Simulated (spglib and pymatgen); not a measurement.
Film: Lu2CCl2, R-3m, hexagonal axes (No. 166), a = b = 3.5868 Å, c = 27.4578 Å, α = β = 90.00°, γ = 120.00°.

Substrate: SrTiO3, Pm-3m (No. 221), a = b = c = 3.9127 Å, α = β = γ = 90.00°; face (110).

**Question.** Find a small coincidence cell for low-index faces of Lu2CCl2 on SrTiO3 (110), and its misfit.

**Answer.** Several could match; the one computed here: lattice matching after Zur and McGill, cells up to 250 Å², about 3 % in length and 1 % in angle, strain as put on the film; geometry alone, chemistry at the interface ignored.

```tsv
film face	film meshes	substrate meshes	area (Å²)	side 1 (Å)	side 2 (Å)	angle (°)	strain 1 (%)	strain 2 (%)
(001)	15	8	173.2	11.07	16.60	70.5	+2.8	+1.0
(100)	none	–	–	–	–	–	–	–
(110)	none	–	–	–	–	–	–	–
(012)	none	–	–	–	–	–	–	–
```

SrTiO3: Structure: Materials Project mp-5229, relaxed with DFT.

Structure: Materials Project mp-573376, relaxed with DFT. (spglib and pymatgen; tolerance 0.01 Å.)
